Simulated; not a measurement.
The size of the site moment on Ru in a series of structures.

Cell A: a layer of BN (P6₃/mmc), 33 atoms, hexagonal cell of 10.03 Å (87.1 Å²), symmetry P3m1 within 0.02 Å, 1.8 Å thick under 16 Å of vacuum, in-plane vectors held at the crystal's; planes from bottom to top: B16N16 | Ru, its two faces unlike (dipole correction applied); added, foreign or displaced atoms, above the top plane: Ru bound to 3 B at 2.27 Å and 3 N at 2.34 Å; spin state with PBE: net moment 2.0 μB a cell, k-point mesh 3×3×1.
```yaml
crystal:
  lattice:
    - [10.02585, 0.00000, 0.00000]
    - [-5.01292, 8.68264, 0.00000]
    - [0.00000, 0.00000, 17.53350]
  atoms:
    - { symbol: B, position: [0.00011, 0.00054, 0.45632] }
    - { symbol: N, position: [0.08325, 0.16675, 0.45650] }
    - { symbol: B, position: [0.00000, 0.25000, 0.45649] }
    - { symbol: N, position: [0.08325, 0.41651, 0.45650] }
    - { symbol: B, position: [0.00011, 0.49957, 0.45632] }
    - { symbol: N, position: [0.08358, 0.66661, 0.45640] }
    - { symbol: B, position: [0.00160, 0.75080, 0.45542] }
    - { symbol: N, position: [0.08358, 0.91697, 0.45640] }
    - { symbol: B, position: [0.25000, 0.00000, 0.45665] }
    - { symbol: N, position: [0.33303, 0.16642, 0.45640] }
    - { symbol: B, position: [0.24946, 0.24989, 0.45632] }
    - { symbol: N, position: [0.33132, 0.41566, 0.45630] }
    - { symbol: B, position: [0.24946, 0.49957, 0.45632] }
    - { symbol: N, position: [0.33303, 0.66661, 0.45640] }
    - { symbol: B, position: [0.25000, 0.75000, 0.45665] }
    - { symbol: N, position: [0.33333, 0.91667, 0.45683] }
    - { symbol: B, position: [0.50000, 0.00000, 0.45665] }
    - { symbol: N, position: [0.58339, 0.16642, 0.45640] }
    - { symbol: B, position: [0.49920, 0.24840, 0.45542] }
    - { symbol: N, position: [0.58263, 0.41526, 0.45145] }
    - { symbol: B, position: [0.49820, 0.49910, 0.45661] }
    - { symbol: N, position: [0.58263, 0.66737, 0.45145] }
    - { symbol: B, position: [0.49920, 0.75080, 0.45542] }
    - { symbol: N, position: [0.58339, 0.91697, 0.45640] }
    - { symbol: B, position: [0.75043, 0.00054, 0.45632] }
    - { symbol: N, position: [0.83349, 0.16675, 0.45650] }
    - { symbol: B, position: [0.75043, 0.24989, 0.45632] }
    - { symbol: N, position: [0.83434, 0.41566, 0.45630] }
    - { symbol: B, position: [0.75090, 0.49910, 0.45661] }
    - { symbol: N, position: [0.83474, 0.66737, 0.45145] }
    - { symbol: B, position: [0.75090, 0.75180, 0.45661] }
    - { symbol: N, position: [0.83434, 0.91868, 0.45630] }
    - { symbol: Ru, position: [0.66667, 0.58333, 0.55594] }
```

Cell B: a layer of BN (P6₃/mmc), 33 atoms, hexagonal cell of 10.03 Å (87.1 Å²), symmetry P3m1 within 0.02 Å, 2.1 Å thick under 16 Å of vacuum, in-plane vectors held at the crystal's; planes from bottom to top: B16N16 | Ru, its two faces unlike (dipole correction applied); added, foreign or displaced atoms, above the top plane: Ru bound to 1 N at 2.13 Å and 3 B at 2.40 Å; partly filled levels (a metallic host or states in the gap) with PBE; spin state with PBE: net moment 2.0 μB a cell, k-point mesh 3×3×1.
```yaml
crystal:
  lattice:
    - [10.02585, 0.00000, 0.00000]
    - [-5.01292, 8.68264, 0.00000]
    - [0.00000, 0.00000, 17.86414]
  atoms:
    - { symbol: B, position: [0.00015, 0.00023, 0.44882] }
    - { symbol: N, position: [0.08326, 0.16674, 0.44864] }
    - { symbol: B, position: [0.00002, 0.24998, 0.44724] }
    - { symbol: N, position: [0.08298, 0.41649, 0.44685] }
    - { symbol: B, position: [0.00002, 0.50003, 0.44724] }
    - { symbol: N, position: [0.08326, 0.66653, 0.44864] }
    - { symbol: B, position: [0.00015, 0.74993, 0.44882] }
    - { symbol: N, position: [0.08337, 0.91668, 0.44968] }
    - { symbol: B, position: [0.25000, 0.00000, 0.44976] }
    - { symbol: N, position: [0.33332, 0.16663, 0.44968] }
    - { symbol: B, position: [0.24977, 0.24985, 0.44882] }
    - { symbol: N, position: [0.33216, 0.41599, 0.44766] }
    - { symbol: B, position: [0.24921, 0.49961, 0.44705] }
    - { symbol: N, position: [0.33216, 0.66617, 0.44766] }
    - { symbol: B, position: [0.24977, 0.74993, 0.44882] }
    - { symbol: N, position: [0.33332, 0.91668, 0.44968] }
    - { symbol: B, position: [0.50007, 0.00023, 0.44882] }
    - { symbol: N, position: [0.58347, 0.16674, 0.44864] }
    - { symbol: B, position: [0.50007, 0.24985, 0.44882] }
    - { symbol: N, position: [0.58383, 0.41599, 0.44766] }
    - { symbol: B, position: [0.49973, 0.49945, 0.44820] }
    - { symbol: N, position: [0.58333, 0.66667, 0.43600] }
    - { symbol: B, position: [0.49973, 0.75027, 0.44820] }
    - { symbol: N, position: [0.58383, 0.91784, 0.44766] }
    - { symbol: B, position: [0.75039, 0.00079, 0.44705] }
    - { symbol: N, position: [0.83351, 0.16702, 0.44685] }
    - { symbol: B, position: [0.74997, 0.24998, 0.44724] }
    - { symbol: N, position: [0.83351, 0.41649, 0.44685] }
    - { symbol: B, position: [0.75039, 0.49961, 0.44705] }
    - { symbol: N, position: [0.83401, 0.66617, 0.44766] }
    - { symbol: B, position: [0.75055, 0.75027, 0.44820] }
    - { symbol: N, position: [0.83401, 0.91784, 0.44766] }
    - { symbol: Ru, position: [0.58333, 0.66667, 0.55500] }
```

All numbers come from an electronic-structure code, plane waves with PAW, the program's default PAW set, cutoff 420 eV. The structures are at rest with PBE+D3(BJ), within the held lattices; other levels are single points on them. HSE06 runs on coarser k-point meshes. Some cells are metallic or hold partly filled levels, where a hybrid on a coarse mesh is less sure. Neutral cells; Fermi-Dirac smearing of at most 0.05 eV in the solids, energies taken to zero width. The lattices are those relaxed with PBE+D3(BJ), so at other levels the solids can be strained, which adds to the spread. Larger cells are relaxed from a start prepared with the learned potential CHGNet, on a coarser mesh till forces fall under 0.03 eV/Å, which some starts already meet. Cells are local rest points, mostly with their start's symmetry. No Hubbard U is applied. Spin states are those reached from the starting moments, not proven ground states. Values are for these cell sizes. A dispersion term ran beside these levels; it doesn't touch the electrons. Spin density integrated in a sphere around each atom; mean over the atoms, with the range where they differ.

Values (μB):

```
system   PBE  HSE06
------  ----  -----
A       1.36   1.43
B       1.15   1.24
```

With PBE the value of A exceeds that of B by 0.21 μB. With HSE06 the value of A exceeds that of B by 0.19 μB.
